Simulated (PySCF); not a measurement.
Gas-phase reaction: SiH + H ⇌ SiH2

Energies from PySCF, thermal terms from the rigid-rotor harmonic-oscillator model, ideal gas at 1 bar. The comparison is the NASA 1993 polynomial table, which mixes measured and estimated data. † marks an energy on the PBE0/def2-TZVP geometry and frequencies; other levels use their own. MP2 and CCSD(T) freeze the core. 6-31G* has spherical d functions here. Open shells (unrestricted): SiH (multiplicity 2, electronic degeneracy 4), H (multiplicity 2); the rest are closed-shell singlets. Spin-orbit splitting is ignored; it lowers the true energy and changes the entropy of SiH. B3LYP is the form with VWN-RPA correlation. For this reaction the table lies outside the span of B3LYP, CCSD(T), M06-2X, MP2, PBE0, r2SCAN, ωB97M-V, ωB97X-V in their largest bases here; which side is off was not settled. MP2 isn't extrapolated to the basis-set limit; its ΔH°(298 K) is -288.8 kJ in def2-SVP and -306.1 kJ in def2-TZVPP. CCSD(T) isn't extrapolated to the basis-set limit; its ΔH°(298 K) is -301.5 kJ in def2-SVP and -315.1 kJ in def2-TZVPP. The harmonic model lacks anharmonicity and excited electronic states, which grow with temperature; levels with a mode under 35 cm⁻¹ are left out. The table's entry may be an old estimate for SiH, SiH2 (not checked at source).

```
level              ΔH°(298 K), kJ  minus table  ΔG°(1200 K), kJ
-----------------  --------------  -----------  ---------------
table                      -349.3            -           -217.4
B3LYP/6-31G*               -312.5         36.8           -176.8
B3LYP/def2-TZVP†           -316.1         33.2           -180.5
BLYP/def2-TZVP†            -311.8         37.5           -176.3
CCSD(T)/def2-SVP†          -301.5         47.8           -166.0
M06-2X/def2-TZVP†          -317.1         32.2           -181.6
MP2/def2-SVP†              -288.8         60.5           -153.3
MP2/def2-TZVPP†            -306.1         43.2           -170.6
PBE/def2-SVP               -304.6         44.7           -169.5
PBE0/def2-SVP†             -302.1         47.2           -166.6
```
